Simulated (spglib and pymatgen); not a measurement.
Space group P4/nmm, origin choice 1 (No. 129); a = b = 3.791 Å, c = 10.645 Å, α = β = γ = 90.00°

| atom | site | symmetry | x | y | z |
|---|---|---|---|---|---|
| K | 2c | 4mm | 0.0000 | 0.5000 | 0.2978 |
| Mn | 2a | -4m2 | 0.0000 | 0.0000 | 0.0000 |
| P | 2c | 4mm | 0.5000 | 0.0000 | 0.1239 |

### Question
Which reflections appear in the electron diffraction pattern down [1 -1 0]?

### Answer
one of each Friedel pair, out to 0.56 1/Å (kinematic intensities, thin crystal, no double diffraction; above 0.5 % of the strongest):

| hkl | g (1/Å) | d (Å) | I (%) |
|---|---|---|---|
| 001 | 0.094 | 10.645 | 100 |
| 002 | 0.188 | 5.322 | 2.3 |
| 003 | 0.282 | 3.548 | 41 |
| 110 | 0.373 | 2.681 | 9.0 |
| 004 | 0.376 | 2.661 | 5.7 |
| 111 | 0.385 | 2.600 | 9.5 |
| 1 1 -1 | 0.385 | 2.600 | 9.5 |
| 112 | 0.418 | 2.394 | 49 |
| 1 1 -2 | 0.418 | 2.394 | 49 |
| 113 | 0.468 | 2.139 | 9.5 |
| 1 1 -3 | 0.468 | 2.139 | 9.5 |
| 005 | 0.470 | 2.129 | 2.5 |
| 114 | 0.529 | 1.889 | 21 |
| 1 1 -4 | 0.529 | 1.889 | 21 |
| 006 | 0.564 | 1.774 | 13 |

Coordinates from mp-20422 of the Materials Project (computed, not measured). By spglib and pymatgen, symprec 0.01 Å.
